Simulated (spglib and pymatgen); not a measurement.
CaAl2(SiO4)2: trigonal, a = 5.1522 Å, b = 5.1522 Å, c = 14.9897 Å, α = 90.00°, β = 90.00°, γ = 120.00°.

Question: Give the spacings of the planes (-1 1 3) and (011) and the angle between them.

Answer: d(-1 1 3) = 3.328 Å, d(011) = 4.276 Å, angle between normals 56.8°; both lie in the zone [-2 1 -1].

Question: Give the spacings of the planes (-1 3 -1) and (-1 1 0) and the angle between them.

Answer: d(-1 3 -1) = 1.676 Å, d(-1 1 0) = 4.462 Å, angle between normals 41.3°; both lie in the zone [112].

Question: Give the spacings of the planes (223) and (-2 3 3) and the angle between them.

Answer: d(223) = 1.247 Å, d(-2 3 3) = 1.598 Å, angle between normals 67.7°; both lie in the zone [-3 -12 10].

Structure: Materials Project mp-1227323, relaxed with DFT. Worked out with spglib and pymatgen to 0.01 Å.
